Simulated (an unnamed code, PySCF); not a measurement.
FH5O2Si2, SMILES O[Si@@H](F)O[SiH3]. Atoms are numbered in the order given.

```xyz
10

O      1.8171    -0.1417    -1.3904
Si     0.2884    -0.4700    -0.8908
F      0.2681    -1.8097     0.0279
O     -0.3031     0.7371     0.0523
Si    -1.1607     1.0764     1.4425
H      2.4561     0.1739    -0.7402
H     -0.5301    -0.7018    -2.0873
H     -2.3894     0.2363     1.5108
H     -1.5362     2.5143     1.4074
H     -0.3141     0.8109     2.6393
```

Geometry optimised at B3LYP-D3(BJ)/def2-SVP. The structure was generated by enumeration; whether it is a known compound was not checked. Other conformers were not sampled.

Vertical ionisation energy (IE) and electron affinity (EA) in eV. Rows of orbital energies are one-electron estimates. Where ΔSCF, EOM or ADC give a negative EA the extra electron is unbound and the value depends on the basis.

```json
[
 {"level": "−ε(HOMO), −ε(LUMO), PBE0/def2-TZVP (PySCF)", "IE": "…", "EA": "…"},
 {"level": "−ε(HOMO), −ε(LUMO), PBE/def2-TZVP (PySCF)", "IE": "7.67", "EA": "0.91"},
 {"level": "ΔSCF, CAM-B3LYP/def2-SVPD (unnamed code), final states of multiplicity 2 and 2", "IE": "11.55", "EA": "-1.22"},
 {"level": "ΔSCF, PBE/def2-SVPD (unnamed code), final states of multiplicity 2 and 2", "IE": "10.63", "EA": "-0.87"}
]
```

Problem. Some entries are withheld; supply them. (The exact figures need the calculation; the answer reports its results.)

Solution. 
- −ε(HOMO), −ε(LUMO), PBE0/def2-TZVP (PySCF), IE: 9.15
- −ε(HOMO), −ε(LUMO), PBE0/def2-TZVP (PySCF), EA: 0.04

Problem. What vertical singlet–triplet gap does ΔSCF give with CAM-B3LYP/def2-SVPD (unnamed code) and with PBE/def2-SVPD (unnamed code)? (The exact figures need the calculation; the answer reports its results.)

Solution. 7.54 and 6.61 eV (triplet above singlet where positive).
